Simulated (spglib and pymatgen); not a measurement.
Film: Rb3Sb, P6₃/mmc (No. 194), a = b = 6.3752 Å, c = 11.2666 Å, α = β = 90.00°, γ = 120.00°.

Substrate: MgO, Fm-3m (No. 225), a = b = c = 4.1940 Å, α = β = γ = 90.00°; face (110).

### Question
Find a small coincidence cell for low-index faces of Rb3Sb on MgO (110), and its misfit.

### Answer
One answer among several that fit: lattice matching after Zur and McGill, cells up to 250 Å², about 3 % in length and 1 % in angle, strain as put on the film; geometry alone, chemistry at the interface ignored.

| film face | film meshes | substrate meshes | area (Å²) | side 1 (Å) | side 2 (Å) | angle (°) | strain 1 (%) | strain 2 (%) |
|---|---|---|---|---|---|---|---|---|
| (001) | 7 | 20 | 248.8 | 16.78 | 17.04 | 60.5 | -0.5 | +1.0 |
| (100) | none | – | – | – | – | – | – | – |
| (110) | none | – | – | – | – | – | – | – |
| (101) | none | – | – | – | – | – | – | – |

MgO: Structure: Materials Project mp-1265, relaxed with DFT.

Structure: Materials Project mp-16319, relaxed with DFT. Analysis: spglib and pymatgen, 0.01 Å.
